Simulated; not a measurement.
DFT, PBE, plane waves, the program's default PAW files: CoSi, long cell, atoms displaced (from the phase in space group 221, mp-22746) (Si8Co8), 16 atoms, spin-polarised from a ferromagnetic start (3 μB on Co). Basis and mesh were picked for this test and aren't claimed converged.

* **cell**: 2.78, 2.78, 22.25 Å; 90, 90, 90°
* **distance to the nearest atom**: 2.31 to 2.38 Å
* **task**: single point
* **k mesh**: 6×6×1
* **hamiltonian.xc**: pbe
* **kind of files**: paw
* **scf.occupations.method**: fermi_dirac
* **scf.occupations.width**: 0.05 eV
* **output.forces**: true
* **magnetization.spin_polarized**: true
* **binding of workers (--pin)**: off
* **k-point pools (--kpoint-pools)**: 1
* **memory maximum (--max-ram)**: 8GiB
* **accuracy**: medium (default)
* **basis.precision**: auto (default)
* **basis.xc_grid**: 2 (default)
* **scf.eigensolver.kind**: auto (default)
* **scf.convergence.dr2_threshold**: 1e-07 (default)
* **scf.lower_state_search**: light (default)
* **k-points after symmetry (for each spin)**: 20
* **bands at the start**: 116
* **electrons**: 168
* **plane waves at Γ**: 3439
* **cutoff (eV)**: 420
* **FFT grid**: 20×20×150
* **symmetry operations**: 1

One run each.

All on 4 threads. Base settings, kept where nothing else is said: scf.mixing.algorithm = auto (default), scf.mixing.preconditioner = auto (default) (scf.mixing.beta, scf.mixing.ndim not set). The settings tried:
- scf.mixing.preconditioner = resta
- scf.mixing.algorithm = anderson, scf.mixing.ndim = 1
- scf.mixing.preconditioner = kerker
- scf.mixing.algorithm = broyden, scf.mixing.beta = 0.1
- scf.mixing.algorithm = broyden, scf.mixing.beta = 0.7
- scf.mixing.algorithm = broyden
- the base settings
- scf.mixing.algorithm = anderson, scf.mixing.ndim = 4
- scf.mixing.preconditioner = kerker_dos
- scf.mixing.algorithm = broyden, scf.mixing.beta = 1
- scf.mixing.algorithm = broyden, scf.mixing.beta = 0.3
- scf.mixing.preconditioner = none
- scf.mixing.algorithm = broyden, scf.mixing.preconditioner = none
- scf.mixing.algorithm = broyden, scf.mixing.preconditioner = kerker
- scf.mixing.preconditioner = ldos
- scf.mixing.algorithm = anderson
- scf.mixing.preconditioner = local_kerker
- scf.mixing.algorithm = msr1

Predict which of these converge in the fewest SCF iterations (all cycles of the run, searches included).

Fewest SCF iterations (all cycles of the run, searches included): scf.mixing.preconditioner = ldos (14). Most among those that reach the base run's result: scf.mixing.algorithm = anderson, scf.mixing.ndim = 1 (42); scf.mixing.preconditioner = resta (42); scf.mixing.preconditioner = none (42). All converged.

| setting | SCF iterations (all cycles of the run, searches included) | applications of H to a band | end |
|---|---|---|---|
| scf.mixing.preconditioner = ldos | 14 | 117998 | converged |
| the base settings | 18 | 142626 | converged |
| scf.mixing.algorithm = msr1 | 18 | 142626 | converged |
| scf.mixing.preconditioner = kerker | 18 | 142626 | converged |
| scf.mixing.algorithm = broyden | 20 | 164275 | converged |
| scf.mixing.algorithm = broyden, scf.mixing.preconditioner = kerker | 20 | 164275 | converged |
| scf.mixing.algorithm = broyden, scf.mixing.beta = 0.3 | 20 | 164275 | converged |
| scf.mixing.algorithm = anderson | 21 | 173015 | converged |
| scf.mixing.preconditioner = kerker_dos | 21 | 163381 | converged |
| scf.mixing.algorithm = broyden, scf.mixing.beta = 0.7 | 22 | 197000 | converged |
| scf.mixing.algorithm = broyden, scf.mixing.beta = 1 | 23 | 208331 | converged |
| scf.mixing.algorithm = anderson, scf.mixing.ndim = 4 | 24 | 194127 | converged |
| scf.mixing.preconditioner = local_kerker | 27 | 169011 | converged |
| scf.mixing.algorithm = broyden, scf.mixing.preconditioner = none | 36 | 218223 | converged |
| scf.mixing.algorithm = broyden, scf.mixing.beta = 0.1 | 36 | 293727 | converged |
| scf.mixing.preconditioner = none | 42 | 261937 | converged |
| scf.mixing.preconditioner = resta | 42 | 261937 | converged |
| scf.mixing.algorithm = anderson, scf.mixing.ndim = 1 | 42 | 224014 | converged |

8 planned settings were not run, for want of time.

Keys are those of the program.
